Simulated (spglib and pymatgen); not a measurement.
Given:

```xyz
12
Lattice="5.2088 0.0000 0.0000 -2.6044 4.5109 0.0000 0.0000 0.0000 8.5884" Properties=species:S:1:pos:R:3 pbc="T T T"
Zr     0.0000     3.0073     0.5742
Zr     2.6044     1.5036     8.0142
Zr     2.6044     1.5036     4.8684
Zr     0.0000     3.0073     3.7200
Os     0.0000     1.5557     6.4413
Os     2.6044     2.9552     2.1471
Os     3.8615     0.7779     2.1471
Os    -1.2571     3.7331     6.4413
Os     1.2571     3.7331     6.4413
Os     1.3473     0.7779     2.1471
Os     0.0000     0.0000     0.0000
Os     0.0000     0.0000     4.2942
```

Problem. Determine the space group and list the independent atoms.

Solution. Hexagonal, point group 6/mmm, Pearson symbol hP12; the primitive cell holds 12 atoms. Sites, in one of the equivalent choices of origin:

Space group P6₃/mmc (No. 194); a = 5.209 Å, b = 5.209 Å, c = 8.588 Å, α = 90.00°, β = 90.00°, γ = 120.00°

```
atom  site  symmetry       x       y       z
----  ----  --------  ------  ------  ------
Zr      4f       3m.  0.3333  0.6667  0.0669
Os      6h       mm2  0.3449  0.1724  0.2500
Os      2a      -3m.  0.0000  0.0000  0.0000
```

Coordinates from mp-570684 of the Materials Project (computed, not measured). (spglib and pymatgen; tolerance 0.01 Å.)
